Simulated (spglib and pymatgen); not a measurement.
Simulated powder pattern, Cu Kα1, λ = 1.54056 Å (kinematic, ideal powder, no thermal factors, no anomalous dispersion; the 14 strongest lines at most, above 1 %, up to 2θ = 90°):

```json
[
 {"2θ (°)": "23.51", "I/Imax (%)": "24"},
 {"2θ (°)": "23.61", "I/Imax (%)": "39"},
 {"2θ (°)": "27.33", "I/Imax (%)": "15"},
 {"2θ (°)": "30.56", "I/Imax (%)": "47"},
 {"2θ (°)": "33.57", "I/Imax (%)": "100"},
 {"2θ (°)": "38.78", "I/Imax (%)": "25"},
 {"2θ (°)": "41.45", "I/Imax (%)": "27"},
 {"2θ (°)": "41.52", "I/Imax (%)": "23"},
 {"2θ (°)": "45.91", "I/Imax (%)": "14"},
 {"2θ (°)": "48.31", "I/Imax (%)": "17"},
 {"2θ (°)": "54.41", "I/Imax (%)": "14"},
 {"2θ (°)": "58.11", "I/Imax (%)": "17"},
 {"2θ (°)": "63.60", "I/Imax (%)": "15"},
 {"2θ (°)": "65.51", "I/Imax (%)": "17"}
]
```

Task: Which structure gives this pattern?
A. TbMgTl, P-62m (No. 189), a = b = 7.5288 Å, c = 4.6399 Å, α = β = 90.00°, γ = 120.00°
B. LaMgTl, P-62m (No. 189), a = b = 7.8354 Å, c = 4.8355 Å, α = β = 90.00°, γ = 120.00°
C. CeMgTl, P-62m (No. 189), a = b = 7.7634 Å, c = 4.7951 Å, α = β = 90.00°, γ = 120.00°
D. TbMgNi, Cmcm (No. 63), a = 3.6242 Å, b = 17.7291 Å, c = 3.9468 Å, α = β = γ = 90.00°

Result: A, TbMgTl, P-62m (No. 189), a = b = 7.5288 Å, c = 4.6399 Å, α = β = 90.00°, γ = 120.00°

Other candidates: CeMgTl, DFT-relaxed, Materials Project mp-21518; TbMgNi, DFT-relaxed, Materials Project mp-1077298; LaMgTl, DFT-relaxed, Materials Project mp-11985.

Structure: Materials Project mp-1206540, relaxed with DFT. By spglib and pymatgen, symprec 0.01 Å.
